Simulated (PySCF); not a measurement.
Gas-phase reaction: Si₂H₅ + SiHF₂ ⇌ 2 F + c-Si₃H₆

Method: PySCF energies (xtb for GFN2) plus ideal-gas RRHO corrections (1 bar). † marks an energy on the PBE0/def2-TZVP geometry and frequencies; other levels use their own. MP2 freezes the core. Open shells (unrestricted): Si₂H₅ (multiplicity 2), SiHF₂ (multiplicity 2), F (multiplicity 2, electronic degeneracy 6); the rest are closed-shell singlets. GFN2 has no spin-polarisation term. Spin-orbit splitting is ignored; it lowers the true energy and changes the entropy of F. B3LYP is the form with VWN-RPA correlation. Si₂H₅, SiHF₂, c-Si₃H₆: computed as isolated molecules; such fragments, hydroxides, amides, oligomers or adducts are transient or little studied in the gas. MP2 isn't extrapolated to the basis-set limit; its ΔH°(298 K) is 751.0 kJ in def2-SVP and 820.0 kJ in def2-TZVPP. The harmonic model lacks anharmonicity and excited electronic states, which grow with temperature; levels with a mode under 35 cm⁻¹ are left out. Internal rotation in Si₂H₅ is treated as a harmonic vibration of one conformer, which makes the entropy rough.

ΔH° and ΔS° at 298 K: B3LYP/def2-TZVP† 783 kJ, 65 J/K; GFN2-xTB 829 kJ, 68 J/K; MP2/def2-TZVPP† 820 kJ, 65 J/K; PBE/def2-TZVP† 784 kJ, 65 J/K.

Problem. With the heat capacities included, give log10 K (1 bar) at 800, 1000, 1600, 1800, 2500 K from B3LYP/def2-TZVP†, GFN2-xTB, MP2/def2-TZVPP†, PBE/def2-TZVP†.

Solution. 
| T (K) | B3LYP/def2-TZVP† | GFN2-xTB | MP2/def2-TZVPP† | PBE/def2-TZVP† |
|---|---|---|---|---|
| 800 | -47.4 | -50.2 | -49.8 | -47.5 |
| 1000 | -37.0 | -39.3 | -39.0 | -37.1 |
| 1600 | -21.5 | -22.8 | -22.7 | -21.5 |
| 1800 | -18.6 | -19.7 | -19.7 | -18.6 |
| 2500 | -12.0 | -12.8 | -12.8 | -12.1 |
